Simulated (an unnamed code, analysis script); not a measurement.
## Zigzag Ir chain, bond 3.025 Å: anisotropy, cost against accuracy: cost of one run

unnamed code; unnamed-code DFT on spinors with self-consistent spin-orbit coupling, moments typed along an axis; LDA, PAW set soft_1; PAW set soft_1. The cell holds 2 atoms.

Input file input.yaml:

```yaml
crystal:
  lattice:
    - [12.0, 0.0, 0.0]
    - [0.0, 12.0, 0.0]
    - [0.0, 0.0, 3.63]
  atoms:
    - { symbol: Ir, position: [0.3991666667, 0.5, 0.0], spin: 1.89, spin_axis: [0.0, 0.0, 1.0] }
    - { symbol: Ir, position: [0.6008333333, 0.5, 0.5], spin: 1.89, spin_axis: [0.0, 0.0, 1.0] }
kpoints:
  mp_grid: { grid: [1, 1, 51] }
hamiltonian:
  xc: lda
  pseudopotentials: { kind: paw_fr, paw: { folder: soft_1 }, xc_functional: pbe }
scf:
  occupations: { method: fermi_dirac, width: 0.1 }
  max_iter: 120
  convergence: { dr2_threshold: 1.0e-08 }
  lower_state_search: "off"
basis:
  ecutwfc: 420.0
magnetization:
  noncollinear: true
  spin_orbit: true
output:
  hubbard: { sites: [{ species: Ir, l: d }] }
```

Run with:

```
dft run input.yaml --threads 2 --pin off --max-ram 4096MiB --backend cpu --events-out ev --progress --plain --runs-dir out
```

For reference, a run of the same kind (2 atoms, 11 k-points, 42 bands, 10,141 plane waves and two-component spinors; 24 SCF cycles) took 69 s and 1.3 GiB on the same hardware.

**Question.** How long does this run take on 2 threads of Arm Neoverse V2, shared host, and how much memory does it need?

A cutoff of 420 eV is a sphere of radius 10.5 Å⁻¹, so a cell of 523 Å³ holds about V·G³/6π² = 10,216 plane waves. Symmetry cuts the 1×1×51 mesh from 51 to 26 points. The run has 26 k-points, 42 bands, 10,141 plane waves and two-component spinors. Taking the work of a cycle as k-points × spins × bands × plane waves, that is 2.4 times the reference, or 2.7 min at the reference's 24 cycles. The run needed 23 SCF cycles, which makes it about 2.6 min. One copy of the wavefunctions takes 0.33 GiB at 16 bytes a coefficient, against 0.14 GiB in the reference; grids, projectors and work arrays come on top. Measured: about 2.6 min, with a peak of 1.6 GiB. The estimate holds within 25 %.

[Logs and program files are shortened in this print: banners, set-up blocks, solver, clock and traceback lines can be left out without a mark of their own.]

[Logs are printed without paths, hosts, clocks, repeated set-up lines and the standing remarks that a program may print on its own settings, such as how far it seeks lower states.]

[Hosts, paths, dates, database ids (printed as entryN), source tags and the programs' standing remarks are cut or masked in the printed files.]
